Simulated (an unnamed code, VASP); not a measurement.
## SnTe2 in two plane-wave programs

Aim: how closely do two programs agree when they are given the same cell, functional and k mesh? The cell is taken from a series of runs on this material, whose earlier steps may have relaxed, scaled, displaced or heated it; both programs get it as it stands.

Method: plane waves, with VASP 6.6.1 beside it; PBEsol, in the unnamed code.

### Step 1. The structure

The cell holds 3 atoms: 1 Sn and 2 Te. Its edges and angles: a = 3.716 Å, b = 3.716 Å, c = 32.577 Å, α = 90.0°, β = 90.0°, γ = 120.0°. Vacuum lies along c.

### Step 2. The unnamed code: zone-centre phonons, PBEsol

The unnamed code runs on its default PAW (the set named soft_2) files.

Second derivatives magnify differences that forces hide, and they need a tight electronic threshold.

File input.yaml:

```yaml
crystal:
  lattice:
    - [3.716222453, 0.0, 0.0]
    - [-1.8581112265, 3.2183430504, 0.0]
    - [0.0, 0.0, 32.5772407938]
  atoms:
    - { symbol: Sn, position: [0.3333333333, 0.6666666667, 0.3069627678] }
    - { symbol: Te, position: [0.6666666667, 0.3333333333, 0.3722905783] }
    - { symbol: Te, position: [0.6666666667, 0.3333333333, 0.2416349573] }
  periodic: [true, true, false]
kpoints:
  mp_grid: { grid: [15, 15, 1] }
hamiltonian:
  xc: pbesol
scf:
  occupations: { method: methfessel_paxton, width: 0.15 }
output:
  eigenvalues: true
phonons:
  method: dfpt
```

On the command line:

```
$ dft run input.yaml --threads 8 --pin off --max-ram 14336MiB --backend cpu --events-out ev --progress --plain --runs-dir out
```

Numbers of over 12 decimals in the logs are rounded to 6 here.

Output:

```text
Warning: crystal.symmetry: narrowed to the stabiliser of the run's FFT grids — unitary ops 12 → 6. A phonons.method: dfpt run fills in the rows of the dynamical matrix that it does not solve by its symmetry operations, which is exact only for operations that map its FFT grids onto themselves: filled in by any other, the frequencies could depend on the order in which like atoms are typed, or, by more than the grids' own error, on where the crystal sits among the grids' points. Excluded: 6 operations. The run can therefore solve more perturbations, solve them on more k-points, or both, and cost more. [rest of the remark cut]
Engine: dft, aarch64-unknown-linux-gnu
Pseudopotentials: kind: paw
Pseudopotential: Sn, paw, valence charge 14, recommended cutoff 420 eV (normal), Sn.paw
Pseudopotential: Te, paw, valence charge 16, recommended cutoff 420 eV (normal), Te.paw
Functional definition: PBEsol
  exchange = pbesol_x
  correlation = pbesol_c
Crystal: 3 atoms, lattice volume = 389.626 Å³
Basis set: ecut = 420 eV, 7657 PW (Γ), exchange–correlation on 50×50×450 points (8 copies of the dense FFT grid, shifted against one another)
Bands: 28, of which v1, the nominal top of the filled ones, is band 23 counted from 1 (22 counted from 0)
Symmetry: 12 space group operations
k-points: 64 of 225 (irreducible under 2 space group operations, time reversal used)
Non-local potential: Sn, projectors of the file, l = 0: 2, l = 1: 2, l = 2: 2, l = 3: 2
Non-local potential: Te, projectors of the file, l = 0: 2, l = 1: 2, l = 2: 2, l = 3: 2
PAW form: soft (Blöchl's): semilocal exchange-correlation on the pseudo side does not see the compensation charge
PAW frozen core: Sn, regenerated for the run's functional, and the local potential with it (the file was generated under x = pbe(κ = 0.804, μ = 0.219515), c = pbe(β = 0.066725))
PAW frozen core: Te, regenerated for the run's functional, and the local potential with it (the file was generated under x = pbe(κ = 0.804, μ = 0.219515), c = pbe(β = 0.066725))
PAW one-centre angular grid: Sn, 590 points (default); XC on 64 Gauss nodes
PAW one-centre angular grid: Te, 590 points (default); XC on 64 Gauss nodes
Initial density: superposition of atomic densities (neutral atoms: chi_scale 0, normalization atom), corrected by the library's trained network
Initial wavefunctions: pseudopotential atomic-orbital guess
Functional: x = pbesol(κ = 0.804, μ = 0.123457), c = pbesol(β = 0.046)
SCF iter   1: F=—  HF=-19752.426470 eV  |F-HF|=—  |Δ(HF+E_count)|=         —  Δρ=1.77e-3  dr2=1.45e-2  ethr=1.77e-3  ⟨swp⟩=16.0  Hψ=13007  notcnv=0
preconditioner: auto → LDOS  [metal: Δε(μ)=0.058 eV  Ē_g=8.195 eV  σ=0.150 eV  W_gap=0.32  n_scr=18 (ndim 8)  ℏωp=7.5 eV  f_vac=0.740  D(μ)=1.85/eV (n_scr^D=8)  β→1.0]
SCF iter   2: F=—  HF=-19752.424210 eV  |F-HF|=—  |Δ(HF+E_count)|=   2.26e-3  S|Δr|=    0.00e0  Δρ=9.88e-4  dr2=5.34e-3  ethr=3.15e-5  ⟨swp⟩=3.6  Hψ=4730  notcnv=0  defer=21
SCF iter   3: F=—  HF=-19752.422960 eV  |F-HF|=—  |Δ(HF+E_count)|=   1.25e-3  S|Δr|=    0.00e0  Δρ=3.30e-4  dr2=8.61e-4  ethr=1.16e-5  ⟨swp⟩=2.9  Hψ=3631  notcnv=0  defer=21
SCF iter   4: F=—  HF=-19752.422785 eV  |F-HF|=—  |Δ(HF+E_count)|=   1.75e-4  S|Δr|=    0.00e0  Δρ=8.35e-5  dr2=3.01e-5  ethr=1.87e-6  ⟨swp⟩=3.1  Hψ=3663  notcnv=0  defer=21
SCF iter   5: F=—  HF=-19752.422790 eV  |F-HF|=—  |Δ(HF+E_count)|=   5.14e-6  S|Δr|=    0.00e0  Δρ=1.92e-5  dr2=1.68e-6  ethr=6.54e-8  ⟨swp⟩=3.0  Hψ=3750  notcnv=0  defer=21
SCF iter   6: F=—  HF=-19752.422783 eV  |F-HF|=—  |Δ(HF+E_count)|=   7.08e-6  S|Δr|=    0.00e0  Δρ=5.06e-6  dr2=1.22e-7  ethr=3.66e-9  ⟨swp⟩=3.3  Hψ=3382  notcnv=0  defer=21
SCF iter   7: F=—  HF=-19752.422783 eV  |F-HF|=—  |Δ(HF+E_count)|=   1.50e-7  S|Δr|=    0.00e0  Δρ=1.43e-6  dr2=7.83e-9  ethr=2.66e-10  ⟨swp⟩=3.7  Hψ=4146  notcnv=0  defer=21
SCF iter   8: F=—  HF=-19752.422783 eV  |F-HF|=—  |Δ(HF+E_count)|=   1.32e-8  S|Δr|=    0.00e0  Δρ=3.12e-7  dr2=3.00e-10  ethr=1.70e-11  ⟨swp⟩=3.0  Hψ=3575  notcnv=0  defer=21
SCF iter   9: F=—  HF=-19752.422783 eV  |F-HF|=—  |Δ(HF+E_count)|=   4.92e-9  S|Δr|=    0.00e0  Δρ=7.99e-8  dr2=2.51e-11  ethr=1.00e-12  ⟨swp⟩=3.2  Hψ=3088  notcnv=0  defer=21
SCF iter  10: F=-19752.422783 eV  HF=-19752.422783 eV  |F-HF|=9.46e-11  |Δ(HF+E_count)|=  9.28e-10  S|Δr|=    0.00e0  Δρ=1.15e-8  dr2=7.44e-13  ethr=1.00e-12  ⟨swp⟩=17.1  Hψ=13134  notcnv=0
SCF 1 converged in 10 iterations: F = -19752.422783 eV  dr2 = 7.44e-13
  greatest PAW one-centre occupation: 0.998 electrons in one spin orbital (limit 2), on the Te atom at site 2 (counted from 0), in its partial waves of l = 2
DFPT response loops at Γ: preconditioner auto → none (partly filled bands, converged f_vac=0.740); β = 0.50; Broyden in place of MSR1
SCF converged after 10 iterations
Stability not checked: this state was not tested for a lower state beside it, because cold or Methfessel-Paxton smearing, or corrected tetrahedra, fill the levels in a way that the test cannot read (fill_not_monotonic; see scf.lower_state_search)
Free energy (F): -19752.422783 eV
Harris-Foulkes:  -19752.422783 eV  (|F-HF|=9.46e-11)
Internal energy: -19752.423285 eV  (E = F + TS)
E sigma→0 (E₀):  -19752.422909 eV
Entropy (-TS):   0.000502 eV (0.167 meV/atom)
Fermi energy:    -4.956434 eV
--- Per-component energies (eV) ---
  E_band       = -1248.934572
  E_kinetic    = 548.400531
  E_local      = -99603.896991  (includes V_loc(G=0)·N_el)
  E_nonlocal   = -646.402210
  E_hartree    = 49935.741362
  E_xc         = -625.955031
  E_vxc        = -305.006373  (∫ρ·V_xc dr)
  E_paw        = -13233.506306  (= ΣΔE_a)
  E_vpaw       = -1113.511763  (= ΣTr[D̂ρ^β])
  E_aug_tail   = -0.000381  (compensation charges beyond the density's cutoff)
  E_ewald      = 43872.161270
  E_core_change = 1.034470  (= ΣΔE_core)
  E_smearing   = 0.000502  (= −TS)
  E_closure    = 0.000000  (closes the sum)
  Σ components = -19752.422783   (vs F -19752.422783, Δ=0.00e0)
--- Band table (eV; the first three rows and the last of 64) ---
  k-point 0: bands = [... 19 lower, -4.3209, -4.1543, -4.1543, -3.6561, -3.6561, -0.8857 (-0.8861°), -0.5603, -0.5603, ... 1 higher]
  k-point 1: bands = [... 19 lower, -4.9481, -4.2883, -4.0955, -3.9005, -3.7341, -0.9282 (-0.9282°), -0.7301 (-0.7307°), -0.4853, ... 1 higher]
  k-point 2: bands = [... 19 lower, -5.9509, -5.0423, -4.6195, -3.9404, -3.7997, -1.6240 (-1.6240°), -0.4668 (-0.4677°), -0.3651, ... 1 higher]
  k-point 63: bands = [... 19 lower, -8.5066, -7.8596, -6.5245, -6.0534, -5.0412, -3.0190, -1.2326, -0.8506, ... 1 higher]
  ° read free of the cell's end (the report's vacuum.weakly_bound_levels)
--- Phonons (Γ-DFPT): 6 representative perturbations + reference, on 64 of 225 k-points (Σ response iterations 24) ---
  ASR residual: 1.863e-4 → 0.000e0 eV/Å²; symmetrization residual: 1.150e-4 eV/Å²
  The last average, over the group as it would stand without the narrowing to the FFT grids, took up to 2.507e-5 eV/Å² of the zone centre's force constants
  ASR residual per site (eV/Å²): 1.86e-4 5.61e-5 1.06e-4
  Γ frequencies (cm⁻¹): 0.00 0.00 0.00 61.53 61.53 93.13 93.13 106.80 114.66
  non-analytic LO–TO correction: not included (Born effective charges unavailable; polar crystals: no LO–TO splitting at Γ)
```

Wall time 71 s (8 threads of Arm Neoverse V2, shared host).

In the SCF lines HF is the Harris–Foulkes energy and dr2 the Hartree energy of the density residual, in eV; the loop may stop once dr2 is under the threshold and the program's other checks hold. Hψ counts applications of the Hamiltonian.

(Continued in part 2 of 2.)

[Lines on the potential files, build, host, timing and source positions are cut from VASP's logs without a mark.]

[Logs are printed without paths, hosts, clocks, repeated set-up lines and the standing remarks that a program may print on its own settings, such as how far it seeks lower states.]

[Hosts, paths, dates, database ids (printed as entryN), source tags and the programs' standing remarks are cut or masked in the printed files.]

[VASP runs that did not converge can be left out without a line of their own.]
